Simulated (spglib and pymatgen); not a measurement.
**NdCoGe₃ structure problem**

```cif
data_Co2Ge6Nd2
_chemical_formula_sum 'Nd2 Co2 Ge6'
_space_group_name_H-M_alt 'I4mm'
_space_group_IT_number 107
_space_group_name_Hall 'I 4 -2'
_cell_length_a 4.29147
_cell_length_b 4.29147
_cell_length_c 9.81767
_cell_angle_alpha 90.000
_cell_angle_beta 90.000
_cell_angle_gamma 90.000
loop_
_atom_site_label
_atom_site_type_symbol
_atom_site_symmetry_multiplicity
_atom_site_Wyckoff_symbol
_atom_site_fract_x
_atom_site_fract_y
_atom_site_fract_z
_atom_site_occupancy
Nd1 Nd 2 a 0.00000 0.00000 0.66485 1
Co1 Co 2 a 0.00000 0.00000 0.99832 1
Ge1 Ge 4 b 0.00000 0.50000 0.40591 1
Ge2 Ge 2 a 0.00000 0.00000 0.22941 1
```

### Question
Which lines does a powder of this crystal give with neutron radiation (λ = 1.5401 Å)?

### Answer
Simulated powder pattern, neutron, λ = 1.5401 Å (kinematic, ideal powder, no thermal factors, coherent scattering alone; the 30 strongest lines at most, above 1 %, up to 2θ = 90°):

| 2θ (°) | I/Imax (%) | hkl |
|---|---|---|
| 18.05 | 5.3 | (002) |
| 34.42 | 14 | (103) |
| 34.72 | 100 | (112) |
| 36.57 | 15 | (004) |
| 42.06 | 53 | (200) |
| 46.12 | 3.7 | (202) |
| 47.60 | 21 | (114) |
| 51.10 | 12 | (105) |
| 55.44 | 12 | (213) |
| 56.15 | 3.3 | (006) |
| 56.94 | 28 | (204) |
| 61.00 | 29 | (220) |
| 64.18 | 2.2 | (222) |
| 64.64 | 16 | (116) |
| 68.26 | 15 | (215) |
| 70.57 | 7.8 | (107) |
| 71.96 | 4.2 | (303) |
| 72.13 | 61 | (312) |
| 72.57 | 9.2 | (206) |
| 73.26 | 19 | (224) |
| 77.73 | 2.3 | (008) |
| 80.84 | 19 | (314) |
| 83.52 | 6.1 | (305) |
| 85.20 | 8.9 | (118) |
| 85.69 | 13 | (217) |
| 87.01 | 6.9 | (323) |
| 87.60 | 7.5 | (226) |

Coordinates from mp-14625 of the Materials Project (computed, not measured). (spglib and pymatgen; tolerance 0.01 Å.)
